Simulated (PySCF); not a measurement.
Al(AsH2)(F)(OMe) (CH5AlAsFO), SMILES C[O][Al]([F])[AsH2].

The structure is a stationary point at B3LYP-D3(BJ)/def2-SVP. The structure was generated by enumeration; whether it is a known compound was not checked. One conformer was computed; it need not be the lowest.

Level of theory: PBE/def2-TZVP (PySCF).

Estimate the frontier levels, gap, dipole moment and polarisability. (Estimate from the structure and the level; the computed values follow.)


```json
{
 "highest_occupied_level": "-6.62 eV",
 "lowest_empty_level": "-1.46 eV",
 "orbital_gap": "5.16 eV",
 "dipole_moment": "1.15 D",
 "quadrupole, principal values (traceless, Buckingham form, about the centre of nuclear charge)": "-8.85, 2.91, 5.94 D·Å",
 "mean_static_polarisability": "75.6 bohr³ (11.21 Å³)",
 "polarisability_principal_values": "61.9, 67.3, 97.7 bohr³"
}
```
